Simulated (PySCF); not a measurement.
Gas-phase reaction: GaH + 2 HCl ⇌ GaHCl₂ + 2 H

Energies from PySCF (xtb for GFN2), thermal terms from the rigid-rotor harmonic-oscillator model, ideal gas at 1 bar. † marks an energy on the PBE0/def2-TZVP geometry and frequencies; other levels use their own. Open shells (unrestricted): H (multiplicity 2); the rest are closed-shell singlets. GFN2 has no spin-polarisation term. Ga: all electrons, no relativistic terms. GaH, GaHCl₂: computed as isolated molecules; such fragments, hydroxides, amides, oligomers or adducts are transient or little studied in the gas.

PBE0/def2-TZVP gives ΔH°(298 K) = 114 kJ.

**Question.** What do M06-2X/def2-TZVP†, PBE0/def2-SVP†, GFN2-xTB give?

**Answer.** M06-2X/def2-TZVP†: 107 kJ; PBE0/def2-SVP†: 97 kJ; GFN2-xTB: 172 kJ. For scale, ΔH°(298 K) is 114 kJ at this level, 134 kJ at ωB97M-V/def2-TZVP†, and runs from 18 to 174 kJ over the 20 levels computed († marks an energy on the PBE0/def2-TZVP geometry).
